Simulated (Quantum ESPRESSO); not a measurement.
# A self-consistent single point of Mg3Sb2 (P-3m1, 5 atoms in the cell) with Quantum ESPRESSO

Method of the run: LDA (PZ), GBRV 1.5 ultrasoft (LDA) pseudopotentials (plane waves; Quantum ESPRESSO 7.5).

Input as run:

```fortran
&control
    calculation = 'scf'
    prefix = 'scf'
    outdir = './out'
    pseudo_dir = './'
    verbosity = 'high'
    tprnfor = .true.
    tstress = .true.
/
&system
    ibrav = 4
    A = 4.57251972
    C = 7.24475000
    nat = 5
    ntyp = 2
    ecutwfc = 40
    ecutrho = 200
    occupations = 'smearing'
    smearing = 'gauss'
    degauss = 0.0036749
/
&electrons
    conv_thr = 1e-10
/
ATOMIC_SPECIES
Mg    24.3050  mg_lda_v1.4.uspp.F.UPF
Sb   121.7600  sb_lda_v1.4.uspp.F.UPF
ATOMIC_POSITIONS crystal
Mg    0.00000000    0.00000000    0.00000000
Mg    0.33333333    0.66666667    0.36662000
Mg    0.66666667    0.33333333    0.63338000
Sb    0.33333333    0.66666667    0.77187000
Sb    0.66666667    0.33333333    0.22813000
K_POINTS automatic
6 6 3  0 0 0
```

The program printed (abridged):

```
     G-vector sticks info
     --------------------
     sticks:   dense  smooth     PW     G-vecs:    dense   smooth      PW
     Sum        1039     823    241                42379    30277    4757

     bravais-lattice index     =            4
     lattice parameter (alat)  =       8.6408  a.u.
     unit-cell volume          =     885.2416 (a.u.)^3
     number of atoms/cell      =            5
     number of atomic types    =            2
     number of electrons       =        60.00
     number of Kohn-Sham states=           36
     kinetic-energy cutoff     =      40.0000  Ry
     charge density cutoff     =     200.0000  Ry
     scf convergence threshold =      1.0E-10
     mixing beta               =       0.7000
     number of iterations used =            8  plain     mixing
     Exchange-correlation=  SLA  PZ   NOGX NOGC
                           (   1   1   0   0   0   0   0)

     crystal axes: (cart. coord. in units of alat)
               a(1) = (   1.000000   0.000000   0.000000 )
               a(2) = (  -0.500000   0.866025   0.000000 )
               a(3) = (   0.000000   0.000000   1.584411 )

     reciprocal axes: (cart. coord. in units 2 pi/alat)
               b(1) = (  1.000000  0.577350 -0.000000 )
               b(2) = (  0.000000  1.154701  0.000000 )
               b(3) = (  0.000000 -0.000000  0.631149 )

     ./mg_lda_v1.4.uspp.F.UPF
     Pseudo is Ultrasoft, Zval = 10.0
     Using radial grid of  821 points,  7 beta functions with:
     Q(r) pseudized with  8 coefficients,  rinner =    1.200   1.200   1.200
                                                       1.200   1.200

     ./sb_lda_v1.4.uspp.F.UPF
     Pseudo is Ultrasoft + core correction, Zval = 15.0
     Using radial grid of  891 points,  6 beta functions with:
     Q(r) pseudized with  8 coefficients,  rinner =    1.350   1.350   1.350
                                                       1.350   1.350

   [... lines left out ...]
         4        Sb     tau(   4) = (  -0.0000000   0.5773503   1.2229592  )
         5        Sb     tau(   5) = (   0.5000000   0.2886751   0.3614517  )

   Crystallographic axes

     site n.     atom                  positions (cryst. coord.)
         1        Mg     tau(   1) = (  0.0000000  0.0000000  0.0000000  )
         2        Mg     tau(   2) = (  0.3333333  0.6666667  0.3666200  )
         3        Mg     tau(   3) = (  0.6666667  0.3333333  0.6333800  )
         4        Sb     tau(   4) = (  0.3333333  0.6666667  0.7718700  )
         5        Sb     tau(   5) = (  0.6666667  0.3333333  0.2281300  )

     number of k points=    17  Gaussian smearing, width (Ry)=  0.0037
                       cart. coord. in units 2pi/alat
        k(    1) = (   0.0000000   0.0000000   0.0000000), wk =   0.0185185
        k(    2) = (   0.0000000   0.0000000   0.2103831), wk =   0.0370370
        k(    3) = (   0.0000000   0.1924501   0.0000000), wk =   0.1111111
   [... 14 lines left out ...]

     Dense  grid:    42379 G-vectors     FFT dimensions: (  40,  40,  64)

     Smooth grid:    30277 G-vectors     FFT dimensions: (  36,  36,  60)

     Initial potential from superposition of free atoms

     starting charge      57.0994, renormalised to      60.0000
     Self-consistent Calculation

     iteration #  1     ecut=    40.00 Ry     beta= 0.70
     Davidson diagonalization with overlap

---- Real-time Memory Report at c_bands before calling an iterative solver
           191 MiB given to the printing process from OS
            75 MiB allocation reported by mallinfo(arena+hblkhd)
------------------
     ethr =  1.00E-02,  avg # of iterations =  6.5

     total energy              =    -743.83257454 Ry
     estimated scf accuracy    <       2.21039255 Ry

     iteration #  2     ecut=    40.00 Ry     beta= 0.70
     Davidson diagonalization with overlap

---- Real-time Memory Report at c_bands before calling an iterative solver
           243 MiB given to the printing process from OS
            90 MiB allocation reported by mallinfo(arena+hblkhd)
------------------
     ethr =  3.68E-03,  avg # of iterations =  2.0

     total energy              =    -744.38082096 Ry
     estimated scf accuracy    <       0.26679704 Ry

     iteration #  3     ecut=    40.00 Ry     beta= 0.70
   [... lines left out ...]
------------------
     ethr =  4.45E-04,  avg # of iterations =  3.4

     total energy              =    -744.42364606 Ry
     estimated scf accuracy    <       0.20324353 Ry

   [... 5 blocks of this kind left out ...]

     iteration #  9     ecut=    40.00 Ry     beta= 0.70
     Davidson diagonalization with overlap

---- Real-time Memory Report at c_bands before calling an iterative solver
           249 MiB given to the printing process from OS
            97 MiB allocation reported by mallinfo(arena+hblkhd)
------------------
     ethr =  5.68E-11,  avg # of iterations =  2.0

     total energy              =    -744.46791563 Ry
     estimated scf accuracy    <          1.3E-10 Ry

     iteration # 10     ecut=    40.00 Ry     beta= 0.70
     Davidson diagonalization with overlap

---- Real-time Memory Report at c_bands before calling an iterative solver
           250 MiB given to the printing process from OS
            97 MiB allocation reported by mallinfo(arena+hblkhd)
------------------
     ethr =  2.23E-13,  avg # of iterations =  3.9
     End of self-consistent calculation

          k = 0.0000 0.0000 0.0000 (  3765 PWs)   bands (ev):

   -69.2604 -68.5755 -68.5744 -36.6873 -36.6815 -36.6815 -36.0123 -36.0123
   -36.0103 -36.0071 -36.0071 -36.0048 -21.1187 -21.1187 -21.1186 -21.1186
   -21.1124 -21.1124 -21.0994 -21.0994 -21.0966 -21.0966  -3.3449  -2.1387
     2.1087   5.9255   5.9255   6.6143   6.6143   6.9979   7.9500   8.1707
    10.0778  10.0778  10.9125  11.1184

     occupation numbers
     1.0000   1.0000   1.0000   1.0000   1.0000   1.0000   1.0000   1.0000
     1.0000   1.0000   1.0000   1.0000   1.0000   1.0000   1.0000   1.0000
     1.0000   1.0000   1.0000   1.0000   1.0000   1.0000   1.0000   1.0000
     1.0000   1.0000   1.0000   1.0000   1.0000   0.9934   0.0000   0.0000
     0.0000   0.0000   0.0000   0.0000

          k = 0.0000 0.0000 0.2104 (  3760 PWs)   bands (ev):

   -69.2604 -68.5755 -68.5744 -36.6873 -36.6815 -36.6815 -36.0123 -36.0123
   -36.0103 -36.0071 -36.0071 -36.0048 -21.1191 -21.1191 -21.1182 -21.1182
   -21.1124 -21.1123 -21.0994 -21.0994 -21.0966 -21.0966  -3.1235  -2.5274
     3.0148   5.0473   6.0861   6.0861   6.4391   6.4391   8.4608   8.9201
     9.7979   9.7979  10.7227  10.7318

     occupation numbers
     1.0000   1.0000   1.0000   1.0000   1.0000   1.0000   1.0000   1.0000
     1.0000   1.0000   1.0000   1.0000   1.0000   1.0000   1.0000   1.0000
     1.0000   1.0000   1.0000   1.0000   1.0000   1.0000   1.0000   1.0000
     1.0000   1.0000   1.0000   1.0000   1.0000   1.0000   0.0000   0.0000
     0.0000   0.0000   0.0000   0.0000

   [... 15 blocks of this kind left out ...]

     the Fermi energy is     7.0856 ev

!    total energy              =    -744.46791563 Ry
     estimated scf accuracy    <          2.0E-11 Ry
     smearing contrib. (-TS)   =      -0.00000197 Ry
     internal energy E=F+TS    =    -744.46791366 Ry

     The total energy is F=E-TS. E is the sum of the following terms:
     one-electron contribution =    -499.04103502 Ry
     hartree contribution      =     257.94197541 Ry
     xc contribution           =    -136.13801503 Ry
     ewald contribution        =    -367.23083902 Ry

     convergence has been achieved in  10 iterations

     Forces acting on atoms (cartesian axes, Ry/au):

     atom    1 type  1   force =     0.00000000    0.00000000    0.00000000
     atom    2 type  1   force =     0.00000000    0.00000000    0.00004164
     atom    3 type  1   force =     0.00000000    0.00000000   -0.00004164
     atom    4 type  2   force =     0.00000000    0.00000000    0.00073746
     atom    5 type  2   force =     0.00000000    0.00000000   -0.00073746

     Total force =     0.001045     Total SCF correction =     0.000023

          total   stress  (Ry/bohr**3)                   (kbar)     P=      -21.65
  -0.00014968   0.00000000  -0.00000000          -22.02        0.00       -0.00
   0.00000000  -0.00014968  -0.00000000            0.00      -22.02       -0.00
  -0.00000000  -0.00000000  -0.00014213           -0.00       -0.00      -20.91

   JOB DONE.
```

The run converged in 10 iterations.

The starting cell comes from a database of computed structures (which also holds hypothetical and non-ambient phases and stackings), without a prior relaxation at this level.

Cost on one core of a shared machine: roughly 60 s.
